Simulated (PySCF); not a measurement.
Gas-phase reaction: SrCl2 + Sr → 2 SrCl

Computed with PySCF and rigid-rotor harmonic-oscillator thermochemistry at 1 bar. The comparison is the NASA 1993 polynomial table, which mixes measured and estimated data. † marks an energy on the PBE0/def2-TZVP geometry and frequencies; other levels use their own. CCSD(T) freezes the core. Open shells (unrestricted): SrCl (multiplicity 2); the rest are closed-shell singlets. Sr: scalar-relativistic def2 core potential, no spin-orbit coupling. CCSD(T) isn't extrapolated to the basis-set limit; its ΔH°(298 K) is 68.0 kJ in def2-SVP and 66.3 kJ in def2-TZVPP. The harmonic model lacks anharmonicity and excited electronic states, which grow with temperature; levels with a mode under 35 cm⁻¹ are left out. Soft modes under 120 cm⁻¹ make the harmonic entropy rough for SrCl2. The table's entry may be an old estimate for SrCl2, SrCl (not checked at source).

ΔH° and ΔS° at 298 K: table 62 kJ, 24 J/K; CCSD(T)/def2-SVP† 68 kJ, 27 J/K; M06-2X/def2-TZVP† 62 kJ, 27 J/K; PBE/def2-SVP 44 kJ, 28 J/K; PBE0/def2-QZVP† 44 kJ, 27 J/K; LDA/def2-TZVP† 41 kJ, 27 J/K.

**Question.** With the heat capacities included, give log10 K at 500, 800, 1000, 1400, 1600 K for each.

**Answer.** 
```json
[
 {"T (K)": "500", "table": "-5.2", "CCSD(T)/def2-SVP†": "-5.7", "M06-2X/def2-TZVP†": "-5.1", "PBE/def2-SVP": "-3.2", "PBE0/def2-QZVP†": "-3.2", "LDA/def2-TZVP†": "-2.9"},
 {"T (K)": "800", "table": "-2.9", "CCSD(T)/def2-SVP†": "-3.1", "M06-2X/def2-TZVP†": "-2.7", "PBE/def2-SVP": "-1.5", "PBE0/def2-QZVP†": "-1.5", "LDA/def2-TZVP†": "-1.4"},
 {"T (K)": "1000", "table": "-2.1", "CCSD(T)/def2-SVP†": "-2.3", "M06-2X/def2-TZVP†": "-1.9", "PBE/def2-SVP": "-0.9", "PBE0/def2-QZVP†": "-1.0", "LDA/def2-TZVP†": "-0.9"},
 {"T (K)": "1400", "table": "-1.2", "CCSD(T)/def2-SVP†": "-1.3", "M06-2X/def2-TZVP†": "-1.1", "PBE/def2-SVP": "-0.3", "PBE0/def2-QZVP†": "-0.4", "LDA/def2-TZVP†": "-0.3"},
 {"T (K)": "1600", "table": "-0.9", "CCSD(T)/def2-SVP†": "-1.0", "M06-2X/def2-TZVP†": "-0.8", "PBE/def2-SVP": "-0.2", "PBE0/def2-QZVP†": "-0.2", "LDA/def2-TZVP†": "-0.1"}
]
```
Ten kJ in ΔG° is worth 1.04 decades in K at 500 K and 0.33 at 1600 K. Holding ΔH° and ΔS° at their 298 K values would give -0.8 (table), -0.8 (CCSD(T)/def2-SVP†), -0.6 (M06-2X/def2-TZVP†) at 1600 K.
